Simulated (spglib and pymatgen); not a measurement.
Simulated powder pattern, Fe Kα, λ = 1.93735 Å (kinematic, ideal powder, no thermal factors, no anomalous dispersion; the 14 strongest lines at most, above 1 %, up to 2θ = 90°):

```tsv
2θ (°)	I/Imax (%)
38.01	13
41.43	41
42.03	13
42.32	61
44.73	52
46.16	22
46.25	19
46.58	100
54.02	22
54.80	26
56.20	17
57.65	41
71.34	12
82.96	13
```

Q: Pick the candidate that matches the pattern.
A) LaRhO3, Pnma (No. 62), a = 5.7616 Å, b = 7.9019 Å, c = 5.5048 Å, α = β = γ = 90.00°
B) LaZnRh, Pnma (No. 62), a = 7.4840 Å, b = 4.0181 Å, c = 16.4535 Å, α = β = γ = 90.00°
C) La6Zn4Pd13, Im-3m (No. 229), a = b = c = 9.7855 Å, α = β = γ = 90.00°
D) CeZnRh, Pnma (No. 62), a = 7.3748 Å, b = 3.9351 Å, c = 16.2321 Å, α = β = γ = 90.00°

A: B, LaZnRh, Pnma (No. 62), a = 7.4840 Å, b = 4.0181 Å, c = 16.4535 Å, α = β = γ = 90.00°

Other candidates: CeZnRh, DFT-relaxed, Materials Project mp-607738; La6Zn4Pd13, DFT-relaxed, Materials Project mp-1192004; LaRhO3, DFT-relaxed, Materials Project mp-5163.

Structure: Materials Project mp-570525, relaxed with DFT. By spglib and pymatgen, symprec 0.01 Å.
